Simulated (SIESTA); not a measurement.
SIESTA 5.4.2, DFT, PBE, numerical atomic orbitals DZP, PseudoDojo PBE standard norm-conserving (rewritten from UPF to PSML): K2HBrO, atoms displaced (from the phase in space group 11, mp-24589) (H2O2K4Br2), 10 atoms. Basis and mesh were picked for this test and aren't claimed converged.

```yaml
cell: 6.83, 4.32, 8.59 Å; 90, 108.1, 90°
distance_to_the_nearest_atom: 0.89 to 3.09 Å
task: md
k mesh: 2×4×2
PAO.BasisSize: DZP
PAO.EnergyShift: 0.01 Ry
MeshCutoff: 300 Ry
ElectronicTemperature: 300 K
MaxSCFIterations: 200
SCF.Mixer.Method: Pulay
SCF.Mixer.History: 6
SCF.DM.Tolerance: 0.0001
Diag.ParallelOverK: true
MD.TypeOfRun: Verlet
MD.InitialTimeStep: 1
MD.FinalTimeStep: 6
MD.LengthTimeStep: 1 fs
MD.InitialTemperature: 0 K
SolutionMethod: diagon (default)
Diag.Algorithm: Divide-and-Conquer (default)
SCF.Mix: Hamiltonian (default)
SCF.H.Tolerance: 0.001 eV (default)
SCF.Mixer.Variant: stable (default)
k-points: 12
basis_orbitals: 98
electrons: 64
real_space_mesh: 72×48×90
```

One run each.

All on 2 ranks. Base settings, kept where nothing else is said: SCF.Mixer.Weight = 0.25, DM.AllowReuse = true (default), DM.History.Depth = 1 (default). The settings tried:
- the base settings
- DM.History.Depth = 4
- SCF.Mixer.Weight = 0.4
- DM.History.Depth = 0
- DM.History.Depth = 3
- DM.History.Depth = 2
- DM.AllowReuse = false

**Question.** Which settings need the fewest SCF iterations (all steps, the first included), which the most, and do any fail to converge?

**Answer.** Fewest SCF iterations (all steps, the first included), with those close behind: DM.History.Depth = 2 (38); DM.History.Depth = 4 (40); DM.History.Depth = 3 (40). Most among those that reach the base run's result: DM.AllowReuse = false (62). All converged.

| setting | SCF iterations (all steps, the first included) | end |
|---|---|---|
| DM.History.Depth = 2 | 38 | converged |
| DM.History.Depth = 4 | 40 | converged |
| DM.History.Depth = 3 | 40 | converged |
| SCF.Mixer.Weight = 0.4 | 45 | converged |
| the base settings | 47 | converged |
| DM.History.Depth = 0 | 47 | converged |
| DM.AllowReuse = false | 62 | converged |
